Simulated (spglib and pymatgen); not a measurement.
An unreduced description of a crystal follows.

```cif
data_Ga4Gd4Zn4
_chemical_formula_sum 'Ga4 Gd4 Zn4'
_space_group_name_H-M_alt 'P 1'
_space_group_IT_number 1
_cell_length_a 10.58248
_cell_length_b 8.56561
_cell_length_c 7.35256
_cell_angle_alpha 149.135
_cell_angle_beta 45.990
_cell_angle_gamma 126.612
loop_
_space_group_symop_operation_xyz
  'x, y, z'
loop_
_atom_site_label
_atom_site_type_symbol
_atom_site_fract_x
_atom_site_fract_y
_atom_site_fract_z
_atom_site_occupancy
Ga1 Ga 0.70998 0.40583 0.12707 1
Ga2 Ga 0.20998 0.90583 0.12707 1
Ga3 Ga 0.54332 0.90583 0.29374 1
Ga4 Ga 0.04332 0.40583 0.29374 1
Gd1 Gd 0.87665 0.90583 0.21040 1
Gd2 Gd 0.37665 0.40583 0.71040 1
Gd3 Gd 0.37665 0.40583 0.21040 1
Gd4 Gd 0.87665 0.90583 0.71040 1
Zn1 Zn 0.54332 0.90583 0.79374 1
Zn2 Zn 0.04332 0.40583 0.79374 1
Zn3 Zn 0.20998 0.90583 0.62707 1
Zn4 Zn 0.70998 0.40583 0.62707 1
```

Q: Find the space group, the conventional cell and the occupied Wyckoff positions.

A: Hexagonal, point group 6/mmm, Pearson symbol hP6; the primitive cell holds 6 atoms. Sites, in one of the equivalent choices of origin:

Space group P6₃/mmc (No. 194); a = 4.3943 Å, b = 4.3943 Å, c = 7.3526 Å, α = 90.00°, β = 90.00°, γ = 120.00°

```csv
atom,site,symmetry,x,y,z
Gd,2a,-3m.,0.0000,0.0000,0.0000
Zn,2d,-6m2,0.6667,0.3333,0.2500
Ga,2c,-6m2,0.3333,0.6667,0.2500
```

Coordinates from mp-1077244 of the Materials Project (computed, not measured). Worked out with spglib and pymatgen to 0.01 Å.
